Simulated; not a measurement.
# Hf2Nb in the C11b ordering: lattice stability ahead of a resistivity run, part 2 of 3

The plan: relax Hf2Nb in the C11b ordering, check its phonons, and, if the lattice is stable, compute its Eliashberg function and ρ(T).

DFT PBE, scalar-relativistic, plane waves, PAW.

So far. Step 2 (Rough relaxation): The largest force is now 0.016 eV/Å and the largest stress component 0.052 GPa. Step 3 (Relaxation): The largest force is now 2.0e-4 eV/Å and the largest stress component 0.022 GPa. The relaxed cell has a = 3.487, c = 10.306 Å (conventional setting).

The structure was built from a prototype and need not be the compound's stable phase.

## (4) Tight relaxation

Phonons are second derivatives about the minimum, so the remaining forces must be small: the thresholds are tightened.

Contents of input.yaml:

```yaml
crystal:
  lattice:
    - [3.4874186841, 0.0, -1.6734e-06]
    - [0.0, 3.4874186841, -1.6734e-06]
    - [1.7437118147, 1.7437118147, 5.1532324127]
  atoms:
    - { symbol: Nb, position: [0.0, 0.0, 0.0] }
    - { symbol: Hf, position: [0.6546133321, 0.6546133321, 0.6907733358] }
    - { symbol: Hf, position: [0.3453866679, 0.3453866679, 0.3092266642] }
kpoints:
  mp_grid: { grid: [8, 8, 8] }
hamiltonian:
  xc: pbe
scf:
  occupations: { method: methfessel_paxton, width: 0.2 }
output:
  forces: true
  stress: true
  eigenvalues: true
relax:
  adjacent_minimum: "off"
  f_tol: 0.001
  max_steps: 60
  cell: { stress_tol: 0.01 }
```

Started as:

```
> dft run input.yaml --threads 4 --pin off --max-ram 8192MiB --backend cpu --events-out ev --progress --plain --runs-dir out
```

Numbers of over 12 decimals in the logs are rounded to 6 here.

The log of the run:

```text
[the first part of the log is left out]
  E_vxc        = -745.678212  (∫ρ·V_xc dr)
  E_paw        = -16929.541823  (= ΣΔE_a)
  E_vpaw       = 2735.332831  (= ΣTr[D̂ρ^β])
  E_aug_tail   = 0.000006  (compensation charges beyond the density's cutoff)
  E_ewald      = -11110.027180
  E_smearing   = -0.002568  (= −TS)
  E_closure    = 0.000000  (closes the sum)
  Σ components = -35994.686517   (vs F -35994.686517, Δ=0.00e0)
[...]
--- Stress (GPa, compression-positive) ---
       -0.001820       0.000000       0.000000
        0.000000      -0.001820       0.000000
        0.000000       0.000000       0.004630
  P = ⅓ Tr σ = 0.0003 GPa (0.003 kbar)
--- Band table (eV; the first three rows and the last of 59) ---
[...]
--- Relaxed structure (5 steps of the walk, 4 accepted, 1 SCFs on fresh bases) ---
[...]
cell:  # Å, volume = 62.6514 Å³
    - [3.484403, -4.011219879437941e-13, -1.6719279863348862e-6]
    - [-4.011219879438921e-13, 3.484403, -1.6719279863350933e-6]
    - [1.742204, 1.742204, 5.160290]
  atoms:
    - { symbol: Nb, position: [0, 0, 0] }
    - { symbol: Hf, position: [0.654443, 0.654443, 0.691114] }
    - { symbol: Hf, position: [0.345557, 0.345557, 0.308886] }
```

The job ended after 8 s (4 threads of AMD EPYC 7R13 (Zen 3), shared host; peak memory 0.55 GiB).

Step by step:

| step | energy less that of the first step (eV) | largest force component (eV/Å) | pressure (GPa) | volume (Å³) |
| --- | --- | --- | --- | --- |
| 1 | 0.0000 | 0.0203 | -0.07 | 62.67 |
| 2 | 0.0001 | 0.0371 | 0.13 | 62.61 |
| 3 | -0.0001 | 0.0008 | 0.00 | 62.65 |
| 4 | -0.0001 | 0.0019 | 0.01 | 62.65 |
| 5 | -0.0001 | 0.0000 | 0.00 | 62.65 |
| 6 | -0.0001 | 0.0000 | 0.00 | 62.65 |

The log counts 1 steps on a newly chosen plane-wave basis, not all of them marked here; energy and pressure can jump at such steps. Relaxation step 2 was tried and not accepted.

| conventional cell, symmetrised | before | after | change |
| --- | --- | --- | --- |
| a (Å) | 3.487 | 3.484 | -0.1 % |
| b (Å) | 3.487 | 3.484 | -0.1 % |
| c (Å) | 10.306 | 10.321 | +0.1 % |
| volume (Å³/atom) | 20.89 | 20.88 | -0.0 % |

Final coordinates:

```xyz
3
Lattice="3.4844 0.0000 0.0000 0.0000 3.4844 0.0000 1.7422 1.7422 5.1603" Properties=species:S:1:pos:R:3 pbc="T T T"
Nb    0.0000    0.0000    0.0000
Hf    3.4844    3.4844    3.5663
Hf    1.7422    1.7422    1.5939
```

This step gave:

```yaml
pressure: 3.30e-4 GPa
volume_per_atom: 20.88 Å³
```

The largest force is now 3.6e-6 eV/Å and the largest stress component 0.0046 GPa, small enough for phonons.

## (5) Lattice stability: q 2×2×2, k 6×6×6

Before any scattering is computed, the phonons show whether the structure is a minimum.

Contents of input.yaml:

```yaml
crystal:
  lattice:
    - [3.4844027032, 0.0, -1.6719e-06]
    - [0.0, 3.4844027032, -1.6719e-06]
    - [1.7422038277, 1.7422038277, 5.1602896066]
  atoms:
    - { symbol: Nb, position: [0.0, 0.0, 0.0] }
    - { symbol: Hf, position: [0.6544430537, 0.6544430537, 0.6911138926] }
    - { symbol: Hf, position: [0.3455569463, 0.3455569463, 0.3088861074] }
kpoints:
  mp_grid: { grid: [6, 6, 6] }
hamiltonian:
  xc: pbe
scf:
  occupations: { method: methfessel_paxton, width: 0.2 }
output:
  eigenvalues: true
phonons:
  method: dfpt
  qmesh: [2, 2, 2]
  temperatures: { t_max: 1000, t_step: 50 }
  qpath:
    path:
      - [[0.0, 0.0, 0.0], [0.5, 0.5, 0.5], [0.5, 0.5, 0.75], [0.5, 0.0, 0.5], [0.0, 0.0, 0.0], [0.0, 0.0, 0.5], [0.44300743, 0.0, 0.72150371]]
      - [[0.55699257, 0.0, 0.27849629], [0.0, 0.0, 0.0]]
      - [[0.5, 0.5, 0.5], [0.55699257, 0.44300743, 0.5]]
      - [[0.44300743, 0.44300743, 0.94300743], [0.0, 0.0, 0.5]]
    npoints: 10
```

The log of the run:

```text
[...]
Crystal: 3 atoms, lattice volume = 62.651 Å³
Basis set: ecut = 420 eV, 1209 PW (Γ), exchange–correlation on 80×80×80 points (8 copies of the dense FFT grid, shifted against one another)
Bands: 39, of which v1, the nominal top of the filled ones, is band 33 counted from 1 (32 counted from 0)
Symmetry: 16 space group operations
k-points: 30 of 216
[...]
SCF iter   1: F=—  HF=-35994.678511 eV  |F-HF|=—  |Δ(HF+E_count)|=         —  Δρ=5.42e-3  dr2=4.87e-2  ethr=1.77e-3  ⟨swp⟩=4.0  Hψ=3524  notcnv=0
[...]
SCF iter  10: F=-35994.672947 eV  HF=-35994.672947 eV  |F-HF|=7.28e-12  |Δ(HF+E_count)|=  2.91e-11  S|Δr|=    0.00e0  Δρ=8.23e-8  dr2=3.61e-12  ethr=1.00e-12  ⟨swp⟩=8.4  Hψ=5993  notcnv=0
SCF 1 converged in 10 iterations: F = -35994.672947 eV  dr2 = 3.61e-12
[...]
phonons: the bands overlap, so this run is a metal and interpolates without the dipole-dipole term. If the crystal is really an insulator or semiconductor, its LO-TO splitting is missing
NSCF: frozen V_eff on 30 k-points
[...]
DFPT response loops at q = (0, 0, 0) (fractional): preconditioner auto → Kerker (q_TF=auto, 2.745 Å⁻¹) (partly filled bands, converged f_vac=0.000); β = 1.00, the filter's whole step (`scf.mixing.beta` (0.50) is not read by the response loops under this deck's `scf.mixing.preconditioner`; to damp them name `kerker` or `kerker_dos`, under which they read `scf.mixing.beta`, and type it under 1.00, their step now; both keys bind the ground state too); Broyden in place of MSR1
[...]
SCF converged after 10 iterations
Stability not checked: this state was not tested for a lower state beside it, because cold or Methfessel-Paxton smearing, or corrected tetrahedra, fill the levels in a way that the test cannot read (fill_not_monotonic; see scf.lower_state_search)
Free energy (F): -35994.672947 eV
[...]
Internal energy: -35994.670625 eV  (E = F + TS)
E sigma→0 (E₀):  -35994.672366 eV
Entropy (-TS):   -0.002321 eV (-0.774 meV/atom)
Fermi energy:    19.071371 eV
[...]
--- Band table (eV; the first three rows and the last of 30) ---
  k-point 0: bands = [... 29 lower, 16.9990, 17.8939, 19.7932, 20.0479, 20.0479, 21.6281, 21.6281, 21.9392, ... 2 higher]
  k-point 1: bands = [... 29 lower, 16.7758, 18.4073, 19.8685, 19.9945, 19.9945, 20.9623, 20.9623, 22.7836, ... 2 higher]
  k-point 2: bands = [... 29 lower, 16.3812, 19.4056, 19.8896, 19.8896, 20.0490, 20.4910, 20.4910, 21.8254, ... 2 higher]
  k-point 29: bands = [... 29 lower, 18.1597, 18.2672, 18.2881, 18.4388, 19.6463, 20.2142, 22.2799, 22.5269, ... 2 higher]
--- Phonons (Γ-DFPT): 4 representative perturbations + reference (Σ response iterations 14) ---
  ASR residual: 9.811e-5 → 0.000e0 eV/Å²; symmetrization residual: 8.667e-4 eV/Å²
  ASR residual per site (eV/Å²): 9.81e-5 4.88e-5 4.88e-5
  Γ frequencies (cm⁻¹): 0.00 0.00 0.00 97.69 97.69 105.84 135.64 156.35 156.35
--- Phonons (arbitrary-q DFPT): 4 irreducible q on the 2×2×2 mesh ---
  q = [0.0000, 0.0000, 0.0000] (star 1, of the zone-centre solve; hermiticity 1.27e-4, symmetrization 6.38e-5): -0.00 -0.00 0.00 97.69 97.69 105.84 135.64 156.35 156.35
  q = [0.0000, 0.0000, -0.5000] (star 1, 4 solved perturbations in 228 linear systems a pass and spin channel, the states on 112 of 216 k-point pairs; hermiticity 5.35e-4, symmetrization 2.67e-4): 55.68 55.68 60.33 60.33 84.52 97.20 134.96 146.81 146.81
  q = [0.0000, -0.5000, 0.0000] (star 4, 6 solved perturbations on 68 of 216 k-point pairs; hermiticity 9.29e-4, symmetrization 4.48e-5): -59.10 62.61 86.48 87.93 92.25 94.93 96.56 138.31 142.38
[...]
sum rule: each row above includes the acoustic sum rule's correction from the zone centre's row sums; it moved no ω² by more than (0.54 cm⁻¹)²
  mesh force constants: q→R imaginary residual 3.10e-17; ASR residual 9.811e-5 → 0.000e0 eV/Å²; symmetrization residual 4.441e-15 eV/Å²
  interpolated dispersion: 94 rows × 9 modes
  density of states and harmonic sums: on the 20×20×12 q-mesh, interpolated from the force constants of a 2×2×2 supercell (no non-analytic term)
  largest difference from the sums on the solved wave vectors: F 8.47e-2 eV, S 1.16e-4 and C_V 3.26e-5 eV/K
  zero-point energy: 0.047372 eV/cell   skipped modes (ω ≤ 0): 745, of them read as no rigid motion or as one in doubt: 742 (7.563e-1 modes/cell left out, lowest -100.44 cm⁻¹)   left out of the sums: 8.41e-2 of the cell's modes: C_V's classical limit lies that fraction below 3 k_B per atom; for a crystal, a wire or a layer, F and S can be off by more, and a phonons.interpolated_qmesh denser along its periods is the remedy for the sampling
```

The job ended after 68 s (4 threads; peak memory 1.1 GiB).

Reading the cycles: dr2 is the Hartree energy of the density residual (eV), the measure of convergence; HF is the Harris–Foulkes estimate of the energy, which meets the free energy F at convergence.

Numbers from this step:

| Property | Result |
| --- | --- |
| share of imaginary modes in the plain interpolation between solved wavevectors | 0.0842 |
| highest frequency, solved or plainly interpolated | 156.4 cm⁻¹ |

Solved on the 2×2×2 mesh alone; all other wavevectors are interpolated. The phonon branches at the labelled points (cm⁻¹):

| point | branch 1 | branch 2 | branch 3 | branch 4 | branch 5 | branch 6 | branch 7 | branch 8 | branch 9 |
| --- | --- | --- | --- | --- | --- | --- | --- | --- | --- |
| Γ | 0 | 0 | 0 | 98 | 98 | 106 | 136 | 156 | 156 |
| halfway | -37 | 44 | 65 | 75 | 80 | 97 | 107 | 142 | 144 |
| X | -100 | 18 | 38 | 46 | 57 | 90 | 109 | 121 | 136 |
| halfway | -99 | 22 | 35 | 48 | 55 | 84 | 112 | 123 | 134 |
| P | -98 | 29 | 29 | 52 | 52 | 80 | 115 | 129 | 129 |
| halfway | -78 | 62 | 66 | 69 | 72 | 85 | 102 | 134 | 135 |
| N | -59 | 63 | 86 | 88 | 92 | 95 | 97 | 138 | 142 |
| halfway | 38 | 53 | 53 | 66 | 97 | 106 | 114 | 148 | 151 |
| Γ | 0 | 0 | 0 | 98 | 98 | 106 | 136 | 156 | 156 |
| halfway | 25 | 25 | 51 | 87 | 87 | 108 | 134 | 151 | 151 |
| M | 56 | 56 | 60 | 60 | 84 | 97 | 135 | 147 | 147 |
| halfway | 5 | 46 | 72 | 74 | 86 | 98 | 128 | 143 | 143 |
| S | -64 | 53 | 86 | 89 | 89 | 99 | 111 | 134 | 140 |
| jump to S0 | -64 | 53 | 86 | 89 | 89 | 99 | 111 | 134 | 140 |
| halfway | 38 | 56 | 57 | 64 | 98 | 107 | 108 | 146 | 152 |
| Γ | 0 | 0 | 0 | 98 | 98 | 106 | 136 | 156 | 156 |
| jump to X | -100 | 18 | 38 | 46 | 57 | 90 | 109 | 121 | 136 |
| halfway | -100 | 21 | 39 | 48 | 57 | 90 | 108 | 121 | 136 |
| R | -98 | 29 | 41 | 52 | 57 | 92 | 105 | 122 | 137 |
| jump to G | -98 | 29 | 41 | 52 | 57 | 92 | 105 | 122 | 137 |
| halfway | -47 | 60 | 65 | 68 | 81 | 99 | 119 | 130 | 146 |
| M | 56 | 56 | 60 | 60 | 84 | 97 | 135 | 147 | 147 |

The phonon branches as a text plot (rows in cm⁻¹; labels by their first letter):

```
    151 |*****                ************       ******     *****
    140 |*    ******     *******    *     *********    ***** ***
    130 | **    **  *****        *** ******** ***   ***   *******
    119 |   *     ****          *            **    *   ***  *
    108 |************ ***      *********       ********** **
     98 |**** *          *************  ***************  * ******
     87 |  * * * ****   *******   *   * ******** *   * ****  ****
     76 |     ***    *** **   ** *     *    **  *** *    ****
     65 |   ******      ****** **      *****   *  *       *******
     55 |   **  *********     ***     * ***        *   **** *****
     44 |   ********* **         *        *****    **  **
     33 |  ***     ***          ***  * *   *        *  **     *
     23 | **      ***          * **   *              * *
     12 | *                        ***                *
      1 |*                          *
     -9 |
    -20 |                                         *          *
    -31 |                     *             *
    -42 |     *                              *   *
    -52 |                    *                              *
    -63 |      *          ***                 ***          *
    -74 |                *                                *
    -84 |       *       *                                *
    -95 |        *******                               **
         Γ         X P      N      Γ    M     S|S    Γ|R|G      M
```

Lowest modes at the softest wavevector of the mesh. The modes at q = (0.500, 0.500, 0.000) (shares of kinetic energy by element, %) (negative means imaginary):

| mode | frequency (cm⁻¹) | Nb % | Hf % |
| --- | --- | --- | --- |
| 1 | -100.4 | 90 | 10 |
| 2 | 17.7 | 0 | 100 |
| 3 | 37.8 | 0 | 100 |
| 4 | 45.8 | 22 | 78 |
| 5 | 56.6 | 17 | 83 |
| 6 | 90.1 | 10 | 90 |

Displacements in mode 1 (-100.4 cm⁻¹), the largest set to 1, in the home cell:
```
Nb1  0.00  0.00  1.00
Hf2  0.00  0.00 -0.17
Hf3  0.00  0.00 -0.17
```

Displacements in mode 2 (17.7 cm⁻¹), the largest set to 1, in the home cell:
```
Nb1  0.00  0.00  0.00
Hf2  1.00  1.00  0.00
Hf3 -1.00 -1.00  0.00
```

Among the solved wavevectors the lowest mode, translations apart, is -100 cm⁻¹, imaginary.

## (6) Phonons by linear response: q 2×2×2, k 6×6×6

The next rung's rule gives the same meshes for this cell, so the phonon run is repeated as it was and tests nothing new.

input.yaml is that of step 5.

The log of the run:

```text
[...]
Crystal: 3 atoms, lattice volume = 62.651 Å³
Basis set: ecut = 420 eV, 1209 PW (Γ), exchange–correlation on 80×80×80 points (8 copies of the dense FFT grid, shifted against one another)
Bands: 39, of which v1, the nominal top of the filled ones, is band 33 counted from 1 (32 counted from 0)
Symmetry: 16 space group operations
k-points: 30 of 216
[...]
SCF iter   1: F=—  HF=-35994.678511 eV  |F-HF|=—  |Δ(HF+E_count)|=         —  Δρ=5.42e-3  dr2=4.87e-2  ethr=1.77e-3  ⟨swp⟩=4.0  Hψ=3524  notcnv=0
[...]
SCF iter  10: F=-35994.672947 eV  HF=-35994.672947 eV  |F-HF|=7.28e-12  |Δ(HF+E_count)|=  2.91e-11  S|Δr|=    0.00e0  Δρ=8.23e-8  dr2=3.61e-12  ethr=1.00e-12  ⟨swp⟩=8.4  Hψ=5993  notcnv=0
SCF 1 converged in 10 iterations: F = -35994.672947 eV  dr2 = 3.61e-12
[...]
SCF converged after 10 iterations
[...]
Free energy (F): -35994.672947 eV
[...]
Internal energy: -35994.670625 eV  (E = F + TS)
E sigma→0 (E₀):  -35994.672366 eV
Entropy (-TS):   -0.002321 eV (-0.774 meV/atom)
Fermi energy:    19.071371 eV
[...]
--- Band table (eV; the first three rows and the last of 30) ---
  k-point 0: bands = [... 29 lower, 16.9990, 17.8939, 19.7932, 20.0479, 20.0479, 21.6281, 21.6281, 21.9392, ... 2 higher]
  k-point 1: bands = [... 29 lower, 16.7758, 18.4073, 19.8685, 19.9945, 19.9945, 20.9623, 20.9623, 22.7836, ... 2 higher]
  k-point 2: bands = [... 29 lower, 16.3812, 19.4056, 19.8896, 19.8896, 20.0490, 20.4910, 20.4910, 21.8254, ... 2 higher]
  k-point 29: bands = [... 29 lower, 18.1597, 18.2672, 18.2881, 18.4388, 19.6463, 20.2142, 22.2799, 22.5269, ... 2 higher]
[...]
ASR residual: 9.811e-5 → 0.000e0 eV/Å²; symmetrization residual: 8.667e-4 eV/Å²
  ASR residual per site (eV/Å²): 9.81e-5 4.88e-5 4.88e-5
  Γ frequencies (cm⁻¹): 0.00 0.00 0.00 97.69 97.69 105.84 135.64 156.35 156.35
--- Phonons (arbitrary-q DFPT): 4 irreducible q on the 2×2×2 mesh ---
[...]
interpolated dispersion: 94 rows × 9 modes
[...]
```

Run time: 66 s. Hardware: 4 threads; peak memory 1.1 GiB.

Solved on the 2×2×2 mesh alone; all other wavevectors are interpolated. Phonon branches along the path, in cm⁻¹:

(Unchanged from step 5.)

The phonon branches as a text plot (rows in cm⁻¹; labels by their first letter):

```
    151 |*****                ************       ******     *****
    140 |*    ******     *******    *     *********    ***** ***
    130 | **    **  *****        *** ******** ***   ***   *******
    119 |   *     ****          *            **    *   ***  *
    108 |************ ***      *********       ********** **
     98 |**** *          *************  ***************  * ******
     87 |  * * * ****   *******   *   * ******** *   * ****  ****
     76 |     ***    *** **   ** *     *    **  *** *    ****
     65 |   ******      ****** **      *****   *  *       *******
     55 |   **  *********     ***     * ***        *   **** *****
     44 |   ********* **         *        *****    **  **
     33 |  ***     ***          ***  * *   *        *  **     *
     23 | **      ***          * **   *              * *
     12 | *                        ***                *
      1 |*                          *
     -9 |
    -20 |                                         *          *
    -31 |                     *             *
    -42 |     *                              *   *
    -52 |                    *                              *
    -63 |      *          ***                 ***          *
    -74 |                *                                *
    -84 |       *       *                                *
    -95 |        *******                               **
         Γ         X P      N      Γ    M     S|S    Γ|R|G      M
```

Lowest modes at the softest wavevector of the mesh. The modes at q = (0.500, 0.500, 0.000) (shares of kinetic energy by element, %) (negative means imaginary):

| mode | frequency (cm⁻¹) | Nb % | Hf % |
| --- | --- | --- | --- |
| 1 | -100.4 | 90 | 10 |
| 2 | 17.7 | 0 | 100 |
| 3 | 37.8 | 0 | 100 |
| 4 | 45.8 | 22 | 78 |
| 5 | 56.6 | 17 | 83 |
| 6 | 90.1 | 10 | 90 |

The modes has structure finer than the step of the table below, so its rows give means over 10 cm⁻¹, whole bins alone (the curve runs from -110 to 171 cm⁻¹). Peaks (cm⁻¹: height): Hf 82.7: 0.109; Nb -62.1: 0.0115, 105.7: 0.0246, 141.0: 0.0863.

Phonopy on the run's constants, 17x17x11 mesh, Gaussian sigma 2.0 cm⁻¹. The modes by wavenumber; means over each step; values in 1/cm⁻¹/cell:

| wavenumber (cm⁻¹) | Hf | Nb |
| --- | --- | --- |
| -100 | 4.1e-4 | 0.00329 |
| -90 | 0.00156 | 0.00733 |
| -80 | 0.00277 | 0.00733 |
| -70 | 0.00491 | 0.00812 |
| -60 | 0.00709 | 0.00879 |
| -50 | 0.00431 | 0.00509 |
| -40 | 0.00308 | 0.00305 |
| -30 | 0.00214 | 0.00221 |
| -20 | 0.00167 | 0.00129 |
| -10 | 7.0e-4 | 4.9e-4 |
| 0 | 2.9e-4 | 1.9e-4 |
| 10 | 0.00174 | 0.00101 |
| 20 | 0.00731 | 0.00254 |
| 30 | 0.0119 | 0.00360 |
| 40 | 0.0178 | 0.00342 |
| 50 | 0.0507 | 0.0108 |
| 60 | 0.0737 | 0.0115 |
| 70 | 0.0708 | 0.00793 |
| 80 | 0.0918 | 0.00867 |
| 90 | 0.0813 | 0.00739 |
| 100 | 0.0690 | 0.0179 |
| 110 | 0.0306 | 0.0149 |
| 120 | 0.0112 | 0.00904 |
| 130 | 0.0183 | 0.0359 |
| 140 | 0.0214 | 0.0768 |
| 150 | 0.0128 | 0.0390 |
| 160 | 7.0e-4 | 0.00240 |

No LO-TO term; unit eigenvectors of the mass-weighted matrix. Modes at Γ, with each element's share of the kinetic energy:

| mode | frequency (cm⁻¹) | symmetry | Nb % | Hf % |
| --- | --- | --- | --- | --- |
| 1 | 0.0 | unnamed | 21 | 79 |
| 2 | 0.0 | unnamed | 21 | 79 |
| 3 | 0.0 | unnamed | 21 | 79 |
| 4 | 97.7 | Eg | 0 | 100 |
| 5 | 97.7 | Eg | 0 | 100 |
| 6 | 105.8 | A2u | 79 | 21 |
| 7 | 135.6 | A1g | 0 | 100 |
| 8 | 156.4 | Eu | 79 | 21 |
| 9 | 156.4 | Eu | 79 | 21 |

Displacements in mode 5 (97.7 cm⁻¹), the largest set to 1:
```
Nb1  0.00  0.00  0.00
Hf2  0.00  1.00  0.00
Hf3  0.00 -1.00  0.00
```

Displacements in mode 9 (156.4 cm⁻¹), the largest set to 1:
```
Nb1 -0.03  1.00  0.00
Hf2  0.01 -0.26  0.00
Hf3  0.01 -0.26  0.00
```

Among the solved wavevectors the lowest mode, translations apart, is -100 cm⁻¹, imaginary.

(Continued in part 3 of 3.)

[Logs are printed without paths, hosts, clocks, repeated set-up lines and the standing remarks that a program may print on its own settings, such as how far it seeks lower states.]

[Hosts, paths, dates, database ids (printed as entryN), source tags and the programs' standing remarks are cut or masked in the printed files.]
